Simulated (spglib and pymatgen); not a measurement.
Space group Cmcm (No. 63); a = 9.1695 Å, b = 7.4788 Å, c = 5.5901 Å, α = β = γ = 90.00°

```csv
atom,site,symmetry,x,y,z
Gd,8g,..m,0.3149,0.3472,0.2500
Al,4b,2/m..,0.0000,0.5000,0.0000
Al,4c,m2m,0.0000,0.1909,0.2500
```

All Al atoms are moved by 0.15 Å along [110], the rest is kept.

### Question
What space group results, and how do the sites split?

### Answer
Monoclinic, point group m (order 2, from 8), Pearson symbol mP8. Sites in one of the equivalent settings:

Space group Pm (No. 6); a = c = 5.9164 Å, b = 5.5901 Å, α = γ = 90.00°, β = 101.60°

```csv
atom,site,symmetry,x,y,z
Gd,1a,m,0.9678,0.0000,0.3379
Gd,1b,m,0.0322,0.5000,0.6621
Gd,1b,m,0.6621,0.5000,0.0322
Gd,1a,m,0.3379,0.0000,0.9678
Al,2c,1,0.5254,0.2500,0.5000
Al,1a,m,0.8345,0.0000,0.8091
Al,1b,m,0.2162,0.5000,0.1909
```

Structure: Materials Project mp-1078585, relaxed with DFT. Worked out with spglib and pymatgen to 0.01 Å.
